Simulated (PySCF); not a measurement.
Gas-phase reaction: SnBr₄ + H₂ + HCl → SnH₃Cl + 2 Br₂

Computed with PySCF (xtb for GFN2) and rigid-rotor harmonic-oscillator thermochemistry at 1 bar. † marks an energy on the PBE0/def2-TZVP geometry and frequencies; other levels use their own. MP2 freezes the core. All species are closed-shell singlets. Sn: scalar-relativistic def2 core potential, no spin-orbit coupling. Br: all electrons, no relativistic terms. SnH₃Cl: computed as isolated molecules; such fragments, hydroxides, amides, oligomers or adducts are transient or little studied in the gas. MP2 isn't extrapolated to the basis-set limit.

MP2/def2-SVP† gives ΔH°(298 K) = 523 kJ.

**Question.** What do r2SCAN/def2-TZVP†, PBE/def2-SVP, GFN2-xTB give?

**Answer.** r2SCAN/def2-TZVP†: 476 kJ; PBE/def2-SVP: 434 kJ; GFN2-xTB: 334 kJ. For scale, ΔH°(298 K) is 523 kJ at this level, 460 kJ at ωB97M-V/def2-TZVP†, and runs from 334 to 523 kJ over the 17 levels computed.
